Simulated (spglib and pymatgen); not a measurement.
**Ti3SnH: a form to analyse**

Space group Pm-3m (No. 221); a = b = c = 4.166 Å, α = β = γ = 90.00°

```
atom  site  symmetry       x       y       z
----  ----  --------  ------  ------  ------
Ti      3c    4/mm.m  0.0000  0.5000  0.5000
Sn      1a      m-3m  0.0000  0.0000  0.0000
H       1b      m-3m  0.5000  0.5000  0.5000
```

Problem. Which lines does a powder of this crystal give with Cu Kα radiation (λ = 1.54184 Å)?

Solution. Simulated powder pattern, Cu Kα, λ = 1.54184 Å (kinematic, ideal powder, no thermal factors, no anomalous dispersion; the 30 strongest lines at most, above 1 %, up to 2θ = 90°):

| 2θ (°) | d (Å) | I/Imax (%) | hkl |
|---|---|---|---|
| 21.33 | 4.166 | 22 | (100) |
| 30.34 | 2.946 | 21 | (110) |
| 37.39 | 2.405 | 100 | (111) |
| 43.44 | 2.083 | 49 | (200) |
| 48.89 | 1.863 | 11 | (210) |
| 53.91 | 1.701 | 8.5 | (211) |
| 63.12 | 1.473 | 30 | (220) |
| 67.44 | 1.389 | 5.3 | (221)+(300) |
| 71.63 | 1.317 | 3.7 | (310) |
| 75.72 | 1.256 | 33 | (311) |
| 79.74 | 1.203 | 9.7 | (222) |
| 83.71 | 1.155 | 2.4 | (320) |
| 87.64 | 1.113 | 4.6 | (321) |

Coordinates from mp-644483 of the Materials Project (computed, not measured). By spglib and pymatgen, symprec 0.01 Å.
